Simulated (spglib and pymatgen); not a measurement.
```cif
data_Ni8Si2Sm2
_chemical_formula_sum 'Sm2 Si2 Ni8'
_space_group_name_H-M_alt 'Cmmm'
_space_group_IT_number 65
_space_group_name_Hall '-C 2 2'
_cell_length_a 5.09192
_cell_length_b 8.17079
_cell_length_c 3.91676
_cell_angle_alpha 90.000
_cell_angle_beta 90.000
_cell_angle_gamma 90.000
loop_
_space_group_symop_operation_xyz
  'x, y, z'
  '-x, -y, -z'
  '-x, -y, z'
  'x, y, -z'
  'x, -y, -z'
  '-x, y, z'
  '-x, y, -z'
  'x, -y, z'
  'x+1/2, y+1/2, z'
  '-x+1/2, -y+1/2, -z'
  '-x+1/2, -y+1/2, z'
  'x+1/2, y+1/2, -z'
  'x+1/2, -y+1/2, -z'
  '-x+1/2, y+1/2, z'
  '-x+1/2, y+1/2, -z'
  'x+1/2, -y+1/2, z'
loop_
_atom_site_label
_atom_site_type_symbol
_atom_site_symmetry_multiplicity
_atom_site_Wyckoff_symbol
_atom_site_fract_x
_atom_site_fract_y
_atom_site_fract_z
_atom_site_occupancy
Sm1 Sm 2 a 0.00000 0.00000 0.00000 1
Si1 Si 2 c 0.00000 0.50000 0.50000 1
Ni1 Ni 4 i 0.00000 0.34193 0.00000 1
Ni2 Ni 4 f 0.25000 0.25000 0.50000 1
```

**Question.** Decompose the zone-centre vibrations into irreducible representations and say which are IR or Raman active.

**Answer.** Point group mmm, 6 atoms in the primitive cell, 18 modes. Γ = Ag + B1g + B3g + Au + 4B1u + 5B2u + 5B3u. Acoustic: B1u + B2u + B3u. IR active: 3B1u + 4B2u + 4B3u. Raman active: Ag + B1g + B3g. Silent: Au. (Labels as in phonopy's character tables, standard setting.)

**Question.** Which tensor components does the point group allow?

**Answer.** 
| Property | Result |
|---|---|
| Point group | mmm |
| Centre of inversion | yes |
| Chiral (Sohncke) group | no |
| Spontaneous polarisation | forbidden |
| Dielectric tensor | 3 independent; non-zero ε11, ε22, ε33 |
| Piezoelectric tensor | all zero |
| Elastic tensor | 9 independent; non-zero C11, C12, C13, C22, C23, C33, C44, C55, C66 |

(Cartesian frame: a along x, b in the xy plane; Voigt indices.)

Structure: Materials Project mp-1070955, relaxed with DFT. Analysis: spglib and pymatgen, 0.01 Å.
